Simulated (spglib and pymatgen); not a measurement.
## Sc$_{3}$Co in Pnma

Space group Pnma (No. 62); a = 12.9887 Å, b = 8.5595 Å, c = 5.8443 Å, α = β = γ = 90.00°

| atom | site | symmetry | x | y | z |
|---|---|---|---|---|---|
| Sc | 4c | .m. | 0.1457 | 0.2500 | 0.0503 |
| Sc | 4c | .m. | 0.3930 | 0.2500 | 0.2889 |
| Sc | 8d | 1 | 0.2123 | 0.0679 | 0.5974 |
| Sc | 8d | 1 | 0.0364 | 0.5653 | 0.2564 |
| Co | 4c | .m. | 0.0598 | 0.2500 | 0.4477 |
| Co | 4c | .m. | 0.1805 | 0.7500 | 0.3808 |

Task: Expand the sites to the full conventional cell.

Result: 32 atoms, in fractional coordinates:

| atom | x | y | z |
|---|---|---|---|
| Sc | 0.1457 | 0.2500 | 0.0503 |
| Sc | 0.3543 | 0.7500 | 0.5503 |
| Sc | 0.6457 | 0.2500 | 0.4497 |
| Sc | 0.8543 | 0.7500 | 0.9497 |
| Sc | 0.1070 | 0.7500 | 0.7889 |
| Sc | 0.3930 | 0.2500 | 0.2889 |
| Sc | 0.6070 | 0.7500 | 0.7111 |
| Sc | 0.8930 | 0.2500 | 0.2111 |
| Sc | 0.2123 | 0.0679 | 0.5974 |
| Sc | 0.2123 | 0.4321 | 0.5974 |
| Sc | 0.2877 | 0.5679 | 0.0974 |
| Sc | 0.2877 | 0.9321 | 0.0974 |
| Sc | 0.7123 | 0.0679 | 0.9026 |
| Sc | 0.7123 | 0.4321 | 0.9026 |
| Sc | 0.7877 | 0.5679 | 0.4026 |
| Sc | 0.7877 | 0.9321 | 0.4026 |
| Sc | 0.0364 | 0.5653 | 0.2564 |
| Sc | 0.0364 | 0.9347 | 0.2564 |
| Sc | 0.4636 | 0.0653 | 0.7564 |
| Sc | 0.4636 | 0.4347 | 0.7564 |
| Sc | 0.5364 | 0.5653 | 0.2436 |
| Sc | 0.5364 | 0.9347 | 0.2436 |
| Sc | 0.9636 | 0.0653 | 0.7436 |
| Sc | 0.9636 | 0.4347 | 0.7436 |
| Co | 0.0598 | 0.2500 | 0.4477 |
| Co | 0.4402 | 0.7500 | 0.9477 |
| Co | 0.5598 | 0.2500 | 0.0523 |
| Co | 0.9402 | 0.7500 | 0.5523 |
| Co | 0.1805 | 0.7500 | 0.3808 |
| Co | 0.3195 | 0.2500 | 0.8808 |
| Co | 0.6805 | 0.7500 | 0.1192 |
| Co | 0.8195 | 0.2500 | 0.6192 |

Structure: Materials Project mp-27162, relaxed with DFT. Worked out with spglib and pymatgen to 0.01 Å.
